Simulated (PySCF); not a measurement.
Si(H)2(vinyl)2 (C4H8Si), SMILES C([SiH2]C=C)=C. Atoms are numbered in the order given.

```xyz
13

Si     0.0000     0.0000    -0.6746
C     -1.4747     0.4672     0.3854
C     -2.6465    -0.1828     0.3621
C      1.4747    -0.4672     0.3854
C      2.6465     0.1828     0.3621
H     -0.4162    -1.1471    -1.5377
H      0.4162     1.1471    -1.5377
H     -1.3688     1.3157     1.0758
H     -3.4894     0.1068     1.0004
H     -2.8183    -1.0387    -0.3011
H      1.3688    -1.3157     1.0758
H      3.4894    -0.1068     1.0004
H      2.8183     1.0387    -0.3011
```

The structure is a stationary point at B3LYP-D3(BJ)/def2-SVP. The values are those of a single conformer.

Computed with PBE/pcSseg-1 (PySCF).

GIAO shieldings, no solvent; atoms alike by connectivity are averaged. δ = σ(ref) − σ: ²⁹Si against TMS (σ = 335.4 ppm); ¹³C against TMS (σ = 182.0 ppm); ¹H against TMS (σ = 31.49 ppm), references at their B3LYP-D3(BJ)/def2-TZVP geometries, non-relativistic.

```tsv
nucleus	atoms	count	δ (ppm)
²⁹Si	Si1	1	-33.6
¹³C	C3, C5	2	145.5
¹³C	C2, C4	2	143.1
¹H	H8, H11	2	6.63
¹H	H9, H10, H12, H13	4	6.60
¹H	H6, H7	2	4.87
```
